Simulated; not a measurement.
A self-consistent single point of La (P-1, 2 atoms in the cell) with the unnamed code.

Method: PBEsol, default PAW files made with PBE (plane waves; the unnamed code).

```
CELL_PARAMETERS angstrom
      3.76095     0.00000     0.00000
     -1.88048     3.25708     0.00000
      0.00000     0.00000     6.10626
ATOMIC_POSITIONS crystal
  La 0.33559 0.65988 0.24390
  La 0.66441 0.34012 0.75610
```

Reference input (self-consistent single point, DFT, PBE, plane waves, default PAW files): kpoints.mp_grid.grid = 10 10 6; hamiltonian.xc = pbe; hamiltonian.pseudopotentials = {kind: paw} (the program's default PAW files); scf.occupations.method = gaussian; scf.occupations.width = 0.0073 Ry. This run's input differs from it in these lines:

Input for the unnamed code:
```diff
@@ -12,3 +12,3 @@
 hamiltonian:
-  xc: pbe
+  xc: pbesol
   pseudopotentials:
```

Output (repeated stretches shortened):

```
SCF iter   1: F=—  HF=-12322.451551 eV  |F-HF|=—  |Δ(HF+E_count)|=         —  Δρ=2.94e-3  dr2=5.50e-3  ethr=1.77e-3  ⟨swp⟩=5.9  Hψ=24459  notcnv=0
all-band conjugate gradients solve this SCF's bands
preconditioner: auto → Kerker (q_TF=auto, 2.225 Å⁻¹)
SCF iter   2: F=—  HF=-12322.450855 eV  |F-HF|=—  |Δ(HF+E_count)|=   6.96e-4  Δρ=1.75e-3  dr2=1.88e-3  ethr=2.50e-5  ⟨swp⟩=2.0  Hψ=9383  notcnv=0
SCF iter   3: F=—  HF=-12322.451229 eV  |F-HF|=—  |Δ(HF+E_count)|=   3.74e-4  Δρ=2.39e-4  dr2=3.72e-5  ethr=8.56e-6  ⟨swp⟩=2.8  Hψ=7583  notcnv=0
SCF iter   4: F=—  HF=-12322.451221 eV  |F-HF|=—  |Δ(HF+E_count)|=   7.84e-6  Δρ=6.68e-5  dr2=3.93e-6  ethr=1.69e-7  ⟨swp⟩=2.4  Hψ=7876  notcnv=0
SCF iter   5: F=—  HF=-12322.451220 eV  |F-HF|=—  |Δ(HF+E_count)|=   4.26e-7  Δρ=1.61e-5  dr2=2.48e-7  ethr=1.78e-8  ⟨swp⟩=1.7  Hψ=5277  notcnv=0
SCF iter   6: F=-12322.451220 eV  HF=-12322.451220 eV  |F-HF|=9.22e-10  |Δ(HF+E_count)|=   2.11e-8  Δρ=2.30e-6  dr2=5.09e-9  ethr=4.55e-10  ⟨swp⟩=8.7  Hψ=23280  notcnv=0
SCF 1 converged in 6 iterations: F = -12322.451220 eV  dr2 = 5.09e-9
Free energy (F): -12322.451220 eV
Internal energy: -12322.432867 eV  (E = F + TS)
E sigma→0 (E₀):  -12322.442044 eV
Entropy (-TS):   -0.018353 eV (-9.177 meV/atom)
Fermi energy:    10.802481 eV
--- Forces (eV/Å), atoms counted from 1 ---
  atom   1  La    -0.01392486     0.01569300     0.08318156
  atom   2  La     0.01392486    -0.01569300    -0.08318156
--- Stress (GPa, compression-positive) ---
       -1.986757      -0.027724      -0.025563
       -0.027724      -2.043924       0.027355
       -0.025563       0.027355      -2.042639
  P = ⅓ Tr σ = -2.0244 GPa (-20.244 kbar)
  The stress holds the Pulay correction. Without it, at fixed plane waves, as pw.x and ABINIT print it: P = -2.0268 GPa
```

The run converged in 6 iterations. Against the reference run the pressure goes from 0.08 to -2.02 GPa and the largest force goes from 0.103 to 0.086 eV/Å.

The starting cell was generated: these elements placed on a structure prototype, without a prior relaxation; it need not be a known phase or ordering of this composition. Its atoms were displaced at random from the sites of space group no. 194. The unnamed code's pressure includes its estimate of the finite-basis (Pulay) stress.
